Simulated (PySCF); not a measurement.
These are ωB97X-D3(BJ)/def2-TZVP // PBE0-D3(BJ)/def2-TZVP run with PySCF values and carry that method's errors. All species are isolated molecules in the gas phase. 

Reference species (SMILES): `[Al]([I])[I]` (neutral, multiplicity 2).

```yaml
dipole_moment: 1.14 D
```

Changed species: `[AlH2]` (radical fragment; the reference has radical fragment).

**Question.** Predict the effect on the dipole moment.

**Answer.** the dipole moment decreases by 0.70 D, to 0.44 D.
